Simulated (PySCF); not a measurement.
Gas-phase reaction: H3SiN(CH3)2 + 3 N2H2 + 2 Si2H5 = 2 CH3NH2 + 5 H2SiNH

Energies from PySCF, thermal terms from the rigid-rotor harmonic-oscillator model, ideal gas at 1 bar. † marks an energy on the PBE0/def2-TZVP geometry and frequencies. MP2 freezes the core. Open shells (unrestricted): Si2H5 (multiplicity 2); the rest are closed-shell singlets. Si2H5, H2SiNH: computed as isolated molecules; such fragments, hydroxides, amides, oligomers or adducts are transient or little studied in the gas. MP2 isn't extrapolated to the basis-set limit; its ΔH°(298 K) is -161.8 kJ in def2-SVP and -304.9 kJ in def2-TZVPP. The harmonic model lacks anharmonicity and excited electronic states, which grow with temperature; levels with a mode under 35 cm⁻¹ are left out. Internal rotation in H3SiN(CH3)2, Si2H5, CH3NH2 is treated as a harmonic vibration of one conformer, which makes the entropy rough.

ΔH° and ΔS° at 298 K: M06-2X/def2-TZVP† -211 kJ, 143 J/K; MP2/def2-SVP† -162 kJ, 143 J/K; PBE0/def2-QZVP† -192 kJ, 143 J/K; PBE0/def2-SVP† -70 kJ, 143 J/K; ωB97M-V/def2-TZVP† -222 kJ, 143 J/K.

With the heat capacities included, give log10 K (1 bar) at 500, 600, 800, 1200, 1800 K from M06-2X/def2-TZVP†, MP2/def2-SVP†, PBE0/def2-QZVP†, PBE0/def2-SVP†, ωB97M-V/def2-TZVP†.


```tsv
T (K)	M06-2X/def2-TZVP†	MP2/def2-SVP†	PBE0/def2-QZVP†	PBE0/def2-SVP†	ωB97M-V/def2-TZVP†
500	29.5	24.4	27.5	14.8	30.7
600	25.8	21.5	24.1	13.5	26.8
800	21.2	18.0	19.9	12.0	21.9
1200	16.5	14.4	15.7	10.4	17.0
1800	13.3	11.8	12.7	9.2	13.6
```
